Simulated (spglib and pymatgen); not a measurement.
# Nb$_{4}$V$_{2}$Si$_{5}$: a form to analyse

An unreduced description of a crystal follows.

```yaml
crystal:
  lattice:
    - [0.00000, -16.42276, 5.00060]
    - [3.93787, 8.21138, 2.50030]
    - [0.00000, 16.42276, 0.00000]
  atoms:
    - { symbol: Nb, position: [0.75942, 0.74070, 0.91966] }
    - { symbol: Nb, position: [0.25942, 0.74070, 0.70762] }
    - { symbol: Nb, position: [0.62904, 0.00146, 0.36700] }
    - { symbol: Nb, position: [0.61930, 0.02094, 0.84752] }
    - { symbol: Nb, position: [0.11930, 0.02094, 0.21928] }
    - { symbol: Nb, position: [0.48892, 0.28170, 0.87866] }
    - { symbol: Nb, position: [0.98892, 0.28170, 0.66662] }
    - { symbol: Nb, position: [0.12904, 0.00146, 0.73876] }
    - { symbol: Si, position: [0.79122, 0.67710, 0.56004] }
    - { symbol: Si, position: [0.12417, 0.51120, 0.54314] }
    - { symbol: Si, position: [0.66889, 0.92176, 0.10001] }
    - { symbol: Si, position: [0.07945, 0.10064, 0.48627] }
    - { symbol: Si, position: [0.45712, 0.34530, 0.39184] }
    - { symbol: Si, position: [0.95712, 0.34530, 0.02624] }
    - { symbol: Si, position: [0.16889, 0.92176, 0.16515] }
    - { symbol: Si, position: [0.62417, 0.51120, 0.04314] }
    - { symbol: Si, position: [0.29122, 0.67710, 0.19444] }
    - { symbol: Si, position: [0.57945, 0.10064, 0.42113] }
    - { symbol: V, position: [0.62417, 0.51120, 0.73436] }
    - { symbol: V, position: [0.12417, 0.51120, 0.23436] }
    - { symbol: V, position: [0.12417, 0.51120, 0.85192] }
    - { symbol: V, position: [0.62417, 0.51120, 0.35192] }
```

Problem. What is the symmetry of this crystal? Give space group, standard cell and sites.

Solution. Orthorhombic, point group mmm, Pearson symbol oI44; the primitive cell holds 22 atoms. Sites, in one of the equivalent choices of origin:

Space group Ibam (No. 72); a = 7.8757 Å, b = 16.4228 Å, c = 5.0006 Å, α = 90.00°, β = 90.00°, γ = 90.00°

```
atom  site  symmetry       x       y       z
----  ----  --------  ------  ------  ------
Nb      8j       ..m  0.1147  0.3560  0.0000
Nb      8j       ..m  0.2451  0.0641  0.0000
V       8g       .2.  0.0000  0.1912  0.2500
Si      8j       ..m  0.2947  0.2174  0.0000
Si      8j       ..m  0.0829  0.0672  0.5000
Si      4b       222  0.0000  0.5000  0.2500
```

The structure is the DFT-relaxed one (GGA, GGA+U or r2SCAN) of Materials Project entry mp-1191280. (spglib and pymatgen; tolerance 0.01 Å.)
